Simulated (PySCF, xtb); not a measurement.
NaH, SMILES [NaH].

GFN2-xTB (xtb) at its own geometry gives an orbital gap of 3.93 eV and a dipole moment of 6.21 D.

The structure is a stationary point at B3LYP-D3(BJ)/def2-TZVPD.

### Question
What does ωB97X/def2-TZVPD run with PySCF give? (Estimate from the structure and the level; the computed values follow.)

### Answer
gap 7.35 eV (levels -7.29 and 0.06 eV), dipole 6.76 D.
